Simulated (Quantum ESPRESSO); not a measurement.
Field gradients of KTe from a PBE PAW density (pw.x of a modified build of Quantum ESPRESSO, JTH datasets) with the all-electron reconstruction of Petrilli and co-workers, 20 Ha, k-mesh 5×5×2 through Γ:

```
KTe
1.0
    5.62797     0.00000     0.00000
   -2.81399     4.87396     0.00000
    0.00000     0.00000    12.28783
K Te
4 4
Direct
  0.00000   0.00000   0.00000
  0.00000   0.00000   0.50000
  0.33333   0.66667   0.25000
  0.66667   0.33333   0.75000
  0.33333   0.66667   0.63539
  0.66667   0.33333   0.36461
  0.66667   0.33333   0.13539
  0.33333   0.66667   0.86461
```
Geometry: a computed entry of the Materials Project; it was not checked against measured cells. It is KTe in P6₃/mmc; whether this form has been observed was not checked. Stability against distortions was not tested. Forces on the atoms reach 0.16 eV/Å at this level.

Vzz is the sum of three terms, each taken along its main axis: the smooth valence density, the ions (nucleus and frozen core) with the augmentation charges of all other spheres, and the all-electron minus smooth density in the atom's own sphere. The split hangs on the datasets.  Cores are frozen. Against all-electron runs on small test molecules, this scheme's |Vzz| missed by +10 % on K. Te had no test against all-electron runs. Spin–orbit coupling is left out, a limit on Te.

```
site                   smooth valence density  ions and other spheres  own sphere  Vzz (a.u.)
---------------------  ----------------------  ----------------------  ----------  ----------
K1 (atoms 1, 2)                         0.019                  -0.014           …           …
Te (atoms 5, 6, 7, 8)                   0.044                   0.036           …           …
```

What belongs in the gaps?


- K1 (atoms 1, 2), own sphere: 0.076
- K1 (atoms 1, 2), Vzz (a.u.): 0.081
- Te (atoms 5, 6, 7, 8), own sphere: 8.254
- Te (atoms 5, 6, 7, 8), Vzz (a.u.): 8.335
